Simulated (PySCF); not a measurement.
Gas-phase reaction: 3 AlOH + 4 C2H5 = 3 AlH(CH3)2 + HCOOH + CO

Method: PySCF energies plus ideal-gas RRHO corrections (1 bar). S°(298 K) at PBE0/def2-TZVP differs from the NASA 1993 table for AlOH (+24 J/mol/K), C2H5 (+9 J/mol/K); whether the harmonic model or the table's entry is off was not settled. † marks an energy on the PBE0/def2-TZVP geometry and frequencies. MP2 and CCSD(T) freeze the core. Open shells (unrestricted): C2H5 (multiplicity 2); the rest are closed-shell singlets. B3LYP is the form with VWN-RPA correlation. Methyl groups turn as free rotors in AlH(CH3)2. AlH(CH3)2: computed as isolated molecules; such fragments, hydroxides, amides, oligomers or adducts are transient or little studied in the gas. MP2 isn't extrapolated to the basis-set limit; its ΔH°(298 K) is -493.9 kJ in def2-SVP and -474.6 kJ in def2-TZVPP. CCSD(T) isn't extrapolated to the basis-set limit; its ΔH°(298 K) is -444.8 kJ in def2-SVP and -435.2 kJ in def2-TZVPP. The harmonic model lacks anharmonicity and excited electronic states, which grow with temperature; levels with a mode under 35 cm⁻¹ are left out. Internal rotation in C2H5, HCOOH is treated as a harmonic vibration of one conformer, which makes the entropy rough. Soft modes under 120 cm⁻¹ make the harmonic entropy rough for AlOH.

ΔH° and ΔS° at 298 K: B3LYP/def2-TZVP† -379 kJ, -369 J/K; CCSD(T)/def2-TZVPP† -435 kJ, -369 J/K; M06-2X/def2-TZVP† -416 kJ, -369 J/K; MP2/def2-SVP† -494 kJ, -369 J/K.

**Question.** With the heat capacities included, give log10 K (1 bar) at 500, 800, 1000, 1200, 2500 K from B3LYP/def2-TZVP†, CCSD(T)/def2-TZVPP†, M06-2X/def2-TZVP†, MP2/def2-SVP†.

**Answer.** 
```tsv
T (K)	B3LYP/def2-TZVP†	CCSD(T)/def2-TZVPP†	M06-2X/def2-TZVP†	MP2/def2-SVP†
500	20.2	26.1	24.0	32.2
800	5.2	8.9	7.6	12.7
1000	0.2	3.1	2.1	6.2
1200	-3.1	-0.7	-1.5	1.9
2500	-11.6	-10.5	-10.9	-9.2
```
